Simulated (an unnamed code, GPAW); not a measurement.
## butadiene-1,4-dithiol between two Ni chains: relaxation, then transmission at several levels

Aim: the conductance of butadiene-1,4-dithiol between two Ni chains after relaxation, and whether geometry, basis or functional moves it most.

Main program and level: GPAW 26.7.0 and the unnamed code; unnamed-code plane waves; relaxation of the junction with the lead ends held; PAW set soft_1, in the first sound run; inputs show where later runs differ.

Most raw output is cut from this account.

## 1. Starting point

The cell holds 26 atoms: 16 Ni, 2 S, 4 H and 4 C. Its edges and angles: a = 11.020 Å, b = 9.000 Å, c = 40.782 Å, α = 90.0°, β = 90.0°, γ = 90.0°. Regions: left lead, 8 atoms (8 Ni); channel, 10 atoms (2 S, 4 H and 4 C); right lead, 8 atoms (8 Ni). Vacuum lies along a and b. The structure is stacked along c, and the current runs across the ab planes.

## 2. Relaxation

Transmission follows bond lengths closely, so the atoms between the held lead ends are relaxed first, from a slightly shaken start that lets symmetry break.

The input, input.yaml:

```yaml
crystal:
  lattice:
    - [11.0199874651, 0.0, 0.0]
    - [0.0, 9.0, 0.0]
    - [0.0, 0.0, 40.7821228596]
  atoms:
    - { symbol: Ni, position: [0.5, 0.5, 0.0264821918], spin: 1.0 }
    - { symbol: Ni, position: [0.5, 0.5, 0.0794465754], spin: 1.0 }
    - { symbol: Ni, position: [0.5, 0.5, 0.1324109591], spin: 1.0 }
    - { symbol: Ni, position: [0.5, 0.5, 0.1853753427], spin: 1.0 }
    - { symbol: Ni, position: [0.5, 0.5, 0.2383397263], spin: 1.0 }
    - { symbol: Ni, position: [0.5, 0.5, 0.2913041099], spin: 1.0 }
    - { symbol: Ni, position: [0.4947593466, 0.4899373492, 0.3451177356], spin: 1.0 }
    - { symbol: Ni, position: [0.504254402, 0.5044317246, 0.3969168619], spin: 1.0 }
[... 14 atom lines left out ...]
    - { symbol: Ni, position: [0.5, 0.5, 0.8146246573], spin: 1.0 }
    - { symbol: Ni, position: [0.5, 0.5, 0.8675890409], spin: 1.0 }
    - { symbol: Ni, position: [0.5, 0.5, 0.9205534246], spin: 1.0 }
    - { symbol: Ni, position: [0.5, 0.5, 0.9735178082], spin: 1.0 }
magnetization:
  spin_polarized: true
kpoints:
  mp_grid: { grid: [1, 1, 2] }
hamiltonian:
  xc: pbe
  pseudopotentials: { kind: paw, paw: { folder: soft_1 } }
scf:
  occupations: { method: fermi_dirac, width: 0.1 }
relax:
  f_tol: 0.03
  max_steps: 80
  constraints: [{ sites: [0, 1, 2, 3, 4, 5, 20, 21, 22, 23, 24, 25] }]
```

Started as:

```sh
dft run input.yaml --threads 4 --pin off --max-ram 8192MiB --backend cpu --events-out ev --progress --plain --runs-dir out
```

Run time: 33 min. Hardware: 4 threads of Arm Neoverse V1, shared host; peak memory 5.8 GiB.

Relaxation path:

```tsv
step	energy less that of the first step (eV)	largest force component (eV/Å)
1	0.0000	6.1431
2	-0.8828	2.3625
3	-1.2382	1.3767
4	-1.4628	0.3932
5	-1.5994	0.2773
6	-1.7193	0.1848
7	-1.8258	0.1579
8	-1.8883	0.0717
9	-1.9042	0.0406
10	-1.9036	0.0653
11	-1.9056	0.0145
12	-1.9067	0.0463
13	-1.9078	0.0520
14	-1.9086	0.0440
15	-1.9096	0.0305
16	-1.9100	0.0275
17	-1.9102	0.0217
```

Relaxation step 10 was tried and not accepted.

The atoms that moved most (Å):

```tsv
atom	dx	dy	dz	length
Ni20	1.077	0.608	0.367	1.290
Ni7	-0.960	-0.653	-0.386	1.224
Ni8	-0.294	-0.043	-0.563	0.637
Ni19	0.239	-0.095	0.459	0.526
S9	0.271	0.223	-0.303	0.464
S18	-0.224	-0.282	0.245	0.435
H13	0.230	-0.034	-0.358	0.427
H14	-0.125	-0.053	0.352	0.377
```

Numbers from this step:

```
free energy            : -96264.3060 eV
smearing term TS       : 1.492 eV
magnetization          : 17.12 μB
absolute magnetization : 18.11 μB
symmetry operations    : 1
```

Site moment by element, in μB:

```tsv
element	atoms	mean	spread (r.m.s.)	least	largest
Ni	16	1.03	0.12	0.73	1.10
S	2	0.01	0.00	0.01	0.01
H	4	0.00	0.00	0.00	0.00
C	4	0.00	0.00	0.00	0.00
```

The atoms farthest from the mean of their element:

```tsv
atom	x, y, z (Å)	site moment (μB)
Ni19	5.80, 4.43, 25.13	0.73
Ni8	5.26, 4.50, 15.62	0.73
Ni22	5.51, 4.50, 31.06	1.10
Ni5	5.51, 4.50, 9.72	1.10
Ni24	5.51, 4.50, 35.38	1.09
Ni3	5.51, 4.50, 5.40	1.09
Ni1	5.51, 4.50, 1.08	1.09
Ni26	5.51, 4.50, 39.70	1.09
```

The relaxation lowered the energy of the cell by 1.91 eV.

## 3. Plane waves, PBE

Plane waves give the reference curve, free of the bias of atom-centred orbitals.

This step: unnamed-code plane waves; Landauer transmission by layers, zero bias; PAW set soft_1 (unnamed code).

The input, input.yaml:

```yaml
crystal:
  lattice:
    - [11.0199874651, 0.0, 0.0]
    - [0.0, 9.0, 0.0]
    - [0.0, 0.0, 40.7821228596]
  atoms:
    - { symbol: Ni, position: [0.5, 0.5, 0.0264821918], spin: 1.0 }
    - { symbol: Ni, position: [0.5, 0.5, 0.0794465754], spin: 1.0 }
    - { symbol: Ni, position: [0.5, 0.5, 0.1324109591], spin: 1.0 }
    - { symbol: Ni, position: [0.5, 0.5, 0.1853753427], spin: 1.0 }
    - { symbol: Ni, position: [0.5, 0.5, 0.2383397263], spin: 1.0 }
    - { symbol: Ni, position: [0.5, 0.5, 0.2913041099], spin: 1.0 }
    - { symbol: Ni, position: [0.4076561997, 0.417329934, 0.3356451886], spin: 1.0 }
    - { symbol: Ni, position: [0.4775589006, 0.499601042, 0.3831137237], spin: 1.0 }
[... 14 atom lines left out ...]
    - { symbol: Ni, position: [0.5, 0.5, 0.8146246573], spin: 1.0 }
    - { symbol: Ni, position: [0.5, 0.5, 0.8675890409], spin: 1.0 }
    - { symbol: Ni, position: [0.5, 0.5, 0.9205534246], spin: 1.0 }
    - { symbol: Ni, position: [0.5, 0.5, 0.9735178082], spin: 1.0 }
magnetization:
  spin_polarized: true
kpoints:
  mp_grid: { grid: [1, 1, 2] }
hamiltonian:
  xc: pbe
  pseudopotentials: { kind: paw, paw: { folder: soft_1 } }
scf:
  occupations: { method: fermi_dirac, width: 0.1 }
output:
  transmission:
    leads: [[0, 1]]
    e_range: [-2, 2]
    de: 0.025
    kmesh: [1, 1]
    reduced_basis: true
  write_potential: true
  write_density: true
  volumetric_format: npy
```

Elapsed: 12 min, on 4 threads; peak memory 6.6 GiB; 30 min of CPU time.

This step gave:

```yaml
free_energy: -96264.3061 eV
lead_level: 0 eV from the Fermi level
transmission_at_the_fermi_level_spin_up: 0.9995
transmission_at_the_fermi_level_spin_down: 0.6898
lead_channels_spin_up: 1
lead_channels_spin_down: 6
step_of_the_potential_along_the_lead: 10.8 meV
offset_of_the_lead: 0 Å
filling_of_the_lead_less_its_bulk_value_in_size: 25.6 meV
conductance: 0.7543 G₀
```

Each spin. Table of transmission, zone mean by energy, zero at the Fermi level:

```tsv
energy (eV)	T, spin up	T, spin down
-2.000	0.339	0.00425
-1.900	0.349	0.0174
-1.800	0.353	0.00904
-1.700	0.250	0.00326
-1.600	0.216	0.00225
-1.525	0.996	0.00278
-1.500	0.842	0.00325
-1.400	0.117	0.00857
-1.300	0.115	0.0596
-1.200	0.154	0.970
-1.100	0.312	0.965
-1.025	0.480	1.00
-1.000	0.874	0.999
-0.975	0.997	0.983
-0.900	0.329	0.669
-0.800	0.651	0.180
-0.700	0.0107	0.168
-0.600	0.0142	0.344
-0.500	0.0252	0.325
-0.400	0.0373	0.870
-0.350	0.0460	1.01
-0.300	0.0585	0.942
-0.200	0.111	0.684
-0.100	0.313	0.591
0.000	1.000	0.690
0.100	0.266	0.887
0.200	0.0797	0.391
0.300	0.0357	0.528
0.400	0.0200	0.811
0.500	0.0127	0.199
0.600	0.00892	0.0895
0.700	0.00670	0.0501
0.800	0.00533	0.0232
0.900	0.00445	0.0135
1.000	0.00389	0.00918
1.100	0.00355	0.00697
1.200	0.00339	0.00580
1.300	0.00336	0.00521
1.400	0.00348	0.00499
1.500	0.00375	0.00508
1.600	0.00421	0.00547
1.700	0.00487	0.00624
1.800	0.00551	0.00755
1.900	0.00377	0.00963
1.975	0.435	0.0116
2.000	0.135	0.0120
```

Each spin. Table of open channels, zone mean by energy, zero at the Fermi level:

```tsv
energy (eV)	channels, spin up	channels, spin down
-2.000	3	1
-1.800	4	3
-1.600	4	3
-1.400	6	3
-1.200	6	4
-1.000	4	4
-0.800	4	4
-0.600	1	6
-0.400	1	6
-0.200	1	6
0.000	1	6
0.200	1	4
0.400	1	4
0.600	1	3
0.800	1	1
1.000	1	1
1.200	1	1
1.400	1	1
1.600	1	1
1.800	1	1
2.000	1	1
```

At 0.0000 eV from the Fermi level; k in fractions of b1, b2; points that symmetry leaves. k resolved, by row:

```tsv
spin	k1	k2	weight	t_junction_0	channels_crystal_0
up	0	0	1	0.9995	1
dn	0	0	1	0.6898	6
```

Crystal 0, spin up, k parallel (0, 0); distinct values, listed up to 1.5 1/Å. The Im kz of the slowest decaying states by energy, zero at the Fermi level:

```tsv
energy (eV)	decay 1 (Å⁻¹)	decay 2 (Å⁻¹)	decay 3 (Å⁻¹)	decay 4 (Å⁻¹)
-2.0000	0.256	0.722	0.723	1.26
-1.7500	0.484	0.486	1.24	1.26
-1.5000	1.21	1.24	1.27	1.37
-1.2500	1.19	1.22	1.24	1.34
-1.0000	0.125	0.129	1.17	1.19
-0.7500	0.586	0.586	1.14	1.17
-0.5000	0.169	0.171	0.268	0.780
-0.2500	0.266	0.267	0.394	0.913
0.0000	0.320	0.321	0.485	1.01
0.2500	0.354	0.355	0.558	1.05
0.5000	0.373	0.374	0.620	1.03
0.7500	0.380	0.382	0.672	1.01
1.0000	0.376	0.378	0.719	0.971
1.2500	0.361	0.365	0.760	0.936
1.5000	0.336	0.341	0.797	0.899
1.7500	0.297	0.304	0.831	0.861
2.0000	0.241	0.252	0.820	0.861
```

Crystal 0, spin up, k parallel (0, 0). Table of Re kz of states that move upwards by energy, zero at the Fermi level:

```tsv
energy (eV)	channel 1 (Å⁻¹)	channel 2 (Å⁻¹)	channel 3 (Å⁻¹)	channel 4 (Å⁻¹)	channel 5 (Å⁻¹)	channel 6 (Å⁻¹)
-2.000	-0.710	-0.709	0.799	-	-	-
-1.800	-0.628	-0.627	0.149	0.850	-	-
-1.600	-0.548	-0.547	0.331	0.906	-	-
-1.400	-0.468	-0.467	0.442	0.553	0.554	0.969
-1.200	-0.386	-0.385	0.526	0.885	0.886	1.04
-1.000	-0.297	-0.296	0.596	1.14	-	-
-0.800	-0.189	-0.188	0.656	1.28	-	-
-0.600	0.707	-	-	-	-	-
-0.400	0.752	-	-	-	-	-
-0.200	0.793	-	-	-	-	-
0.000	0.829	-	-	-	-	-
0.200	0.863	-	-	-	-	-
0.400	0.895	-	-	-	-	-
0.600	0.925	-	-	-	-	-
0.800	0.953	-	-	-	-	-
1.000	0.980	-	-	-	-	-
1.200	1.01	-	-	-	-	-
1.400	1.03	-	-	-	-	-
1.600	1.06	-	-	-	-	-
1.800	1.08	-	-	-	-	-
2.000	1.11	-	-	-	-	-
```

Crystal 0, spin dn, k parallel (0, 0); distinct values, listed up to 1.5 1/Å. Table of Im kz of the slowest decaying states by energy, zero at the Fermi level:

```tsv
energy (eV)	decay 1 (Å⁻¹)	decay 2 (Å⁻¹)	decay 3 (Å⁻¹)	decay 4 (Å⁻¹)
-2.000	0.168	0.170	0.566	1.08
-1.800	0.488	1.02	1.03	1.22
-1.600	0.390	0.955	0.956	1.20
-1.400	0.252	0.874	0.875	1.18
-1.200	0.774	0.775	1.16	1.19
-1.000	0.645	0.645	1.14	1.17
-0.800	0.452	0.453	1.12	1.15
-0.600	1.10	1.13	1.17	1.28
-0.400	1.08	1.11	1.15	1.26
-0.200	1.06	1.09	1.12	1.23
0.000	1.04	1.07	1.10	1.21
0.200	0.478	0.478	1.01	1.05
0.400	0.660	0.661	0.994	1.03
0.600	0.208	0.786	0.786	0.974
0.800	0.134	0.134	0.329	0.883
1.000	0.198	0.198	0.414	0.934
1.200	0.231	0.232	0.480	0.916
1.400	0.247	0.249	0.536	0.898
1.600	0.249	0.252	0.585	0.881
1.800	0.238	0.243	0.627	0.851
2.000	0.213	0.220	0.665	0.819
```

Crystal 0, spin dn, k parallel (0, 0). Re kz of states that move upwards against energy, zero at the Fermi level:

```tsv
energy (eV)	channel 1 (Å⁻¹)	channel 2 (Å⁻¹)	channel 3 (Å⁻¹)	channel 4 (Å⁻¹)	channel 5 (Å⁻¹)	channel 6 (Å⁻¹)
-2.000	0.629	-	-	-	-	-
-1.800	-1.19	-1.19	0.664	-	-	-
-1.600	-1.04	-1.04	0.699	-	-	-
-1.400	-0.932	-0.932	0.733	-	-	-
-1.200	-0.837	-0.837	0.167	0.768	-	-
-1.000	-0.752	-0.751	0.350	0.804	-	-
-0.800	-0.672	-0.672	0.468	0.842	-	-
-0.600	-0.597	-0.596	0.212	0.213	0.563	0.883
-0.400	-0.523	-0.523	0.597	0.598	0.643	0.931
-0.200	-0.450	-0.450	0.712	0.889	0.890	0.988
0.000	-0.377	-0.376	0.771	1.06	1.33	1.33
0.200	-0.300	-0.300	0.820	1.15	-	-
0.400	-0.216	-0.215	0.862	1.30	-	-
0.600	-0.103	-0.102	0.898	-	-	-
0.800	0.931	-	-	-	-	-
1.000	0.960	-	-	-	-	-
1.200	0.988	-	-	-	-	-
1.400	1.02	-	-	-	-	-
1.600	1.04	-	-	-	-	-
1.800	1.07	-	-	-	-	-
2.000	1.09	-	-	-	-	-
```

The electrostatic potential energy of an electron (with the applied field's), less the Fermi level, planar mean oscillates, so the rows of the table below give means over windows of 2.12 Å about each position, cut where the curve ends. Its first 14 maxima inside the range that stand out by 2 % of the span (Å: eV): 1.1: 4.21, 2.1: 4.69, 3.3: 4.20, 4.4: 4.67, 5.4: 4.19, 6.5: 4.66, 7.5: 4.15, 8.6: 4.62, 10.8: 4.56, 12.7: 4.17, 13.7: 3.95, 14.6: 4.26, 15.6: 3.96, 16.4: 4.11. Its first 14 minima: 0.7: 4.16, 1.4: 4.16, 3.0: 4.16, 3.5: 4.15, 5.1: 4.15, 5.7: 4.15, 7.2: 4.12, 7.9: 4.11, 10.1: 4.07, 12.3: 3.90, 13.3: 3.88, 14.0: 3.90, 15.3: 3.90, 16.0: 3.90.

The electrostatic potential energy of an electron (with the applied field's), less the Fermi level, planar mean by z; means over each step:

```tsv
z (Å)	electrostatic potential energy of an electron (with the applied field's), less the Fermi level, planar mean (eV)
1.06	4.35
3.18	4.34
5.30	4.33
7.42	4.30
9.54	4.26
11.66	4.13
13.78	4.02
15.90	3.96
18.02	3.82
20.14	3.59
22.26	3.71
24.38	3.88
26.50	4.02
28.62	4.04
30.74	4.25
32.86	4.29
34.98	4.33
37.10	4.34
39.22	4.35
```

The valence density, planar mean (density) oscillates, so the rows of the table below give means over windows of 2.12 Å about each position, cut where the curve ends. Its first 14 maxima inside the range that stand out by 2 % of the span (Å: e/Å³): 1.1: 0.247, 3.3: 0.252, 5.4: 0.252, 7.5: 0.246, 9.8: 0.248, 11.9: 0.253, 13.7: 0.250, 15.6: 0.250, 17.0: 0.0403, 19.3: 0.0715, 21.5: 0.0712, 23.6: 0.0403, 25.1: 0.245, 27.0: 0.252. Its first 14 minima: 2.1: 0.0138, 4.4: 0.0139, 6.5: 0.0138, 8.6: 0.0137, 10.8: 0.0140, 12.7: 0.0198, 14.7: 0.0169, 16.4: 0.0295, 18.3: 0.0260, 20.4: 0.0284, 22.5: 0.0259, 24.4: 0.0299, 26.1: 0.0165, 28.0: 0.0195.

The valence density, planar mean by z; means over each step:

```tsv
z (Å)	density (e/Å³)	rho spin (e/Å³)
1.06	0.0854	0.00541
3.18	0.0853	0.00540
5.30	0.0854	0.00543
7.42	0.0853	0.00531
9.54	0.0854	0.00551
11.66	0.0862	0.00498
13.78	0.0878	0.00483
15.90	0.0926	0.00355
18.02	0.0364	2.4e-4
20.14	0.0467	9.3e-5
22.26	0.0429	1.4e-4
24.38	0.0889	0.00320
26.50	0.0932	0.00495
28.62	0.0899	0.00542
30.74	0.0854	0.00542
32.86	0.0851	0.00531
34.98	0.0852	0.00542
37.10	0.0850	0.00532
39.22	0.0850	0.00542
```

The largest of the program's own error estimates on the conductance is 13 %. T at the Fermi level is 0.845 of 3.5 open channels a spin.

[end of part 1 of 3]

[Logs are printed without paths, hosts, clocks, repeated set-up lines and the standing remarks that a program may print on its own settings, such as how far it seeks lower states.]

[Hosts, paths, dates, database ids (printed as entryN), source tags and the programs' standing remarks are cut or masked in the printed files.]
